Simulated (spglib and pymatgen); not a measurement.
BaYZn$_{3}$GaO$_{7}$: one structure

Space group P6₃mc (No. 186); a = b = 6.4349 Å, c = 10.3922 Å, α = β = 90.00°, γ = 120.00°

| atom | site | symmetry | x | y | z |
|---|---|---|---|---|---|
| Ba | 2b | 3m. | 0.3333 | 0.6667 | 0.4910 |
| Y | 2b | 3m. | 0.3333 | 0.6667 | 0.1343 |
| Zn | 6c | .m. | 0.3413 | 0.1706 | 0.3171 |
| Ga | 2a | 3m. | 0.0000 | 0.0000 | 0.0671 |
| O | 6c | .m. | 0.0107 | 0.5053 | 0.2633 |
| O | 2a | 3m. | 0.0000 | 0.0000 | 0.2488 |
| O | 6c | .m. | 0.1591 | 0.3182 | 0.0103 |

Primitive lattice vectors (Å):
```
 6.4349   0.0000   0.0000
-3.2174   5.5728   0.0000
 0.0000   0.0000  10.3922
```

Compute the reciprocal basis b1, b2, b3 (a_i·b_j = 2π δ_ij).

rows in 1/Å:
```
0.9764  0.5637  0.0000
0.0000  1.1275  0.0000
0.0000  0.0000  0.6046
```

Zone volume 0.6656 Å⁻³.

How many irreducible k-points remain of a Γ-centred 12×12×6 mesh, with time reversal?

76 of 864.

The structure is the DFT-relaxed one (GGA, GGA+U or r2SCAN) of Materials Project entry mp-1192369. By spglib and pymatgen, symprec 0.01 Å.
